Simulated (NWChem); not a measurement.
```tsv
	SMILES	formula	geometry optimised at
A	CN[SiH2][SiH3]	CH9NSi2	PBE-D3(BJ)/def2-SVP
B	[CH3][Al]([SiH3])[Cl]	CH6AlClSi	PBE-D3(BJ)/def2-SVP
C	[SH][Zn][OH]	ZnH2SO	PBE0/def2-SVP
D	[F][Al]([F])[Cl]	AlClF2	PBE0/def2-SVP
```

Q: Rank by dipole moment, lowest first, as NWChem gives it at LDA (Slater exchange, VWN5)/6-31G*. Flexible species stand in one conformer each, which need not be the lowest.

A: D (0.13 D), A (1.52 D), C (1.84 D), B (2.17 D)
